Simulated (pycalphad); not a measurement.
Computed with pycalphad from the COST 507 light-alloy database (1999), at 1 atm. The database dates from 1999; later assessments differ in places, in temperatures and in the compounds included. Diffusion is slow at the low end, where real alloys seldom reach equilibrium.

**Fe-86Ti (at.%): equilibrium cooling sequence**

```tsv
T (K)	phases above	phases below
1660.6	LIQUID	BCC_A2 + LIQUID
1483.3	BCC_A2 + LIQUID	BCC_A2
936.6	BCC_A2	BCC_A2 + FETI
849.4	BCC_A2 + FETI	FETI + HCP_A3
```

Changes were sought between steps of 40 K, so a narrower field can be missed.

Database names, with the compositions (at.%) that they take in these runs: FETI: Fe 50 Ti 50. BCC_A2 is bcc; HCP_A3 is hcp.
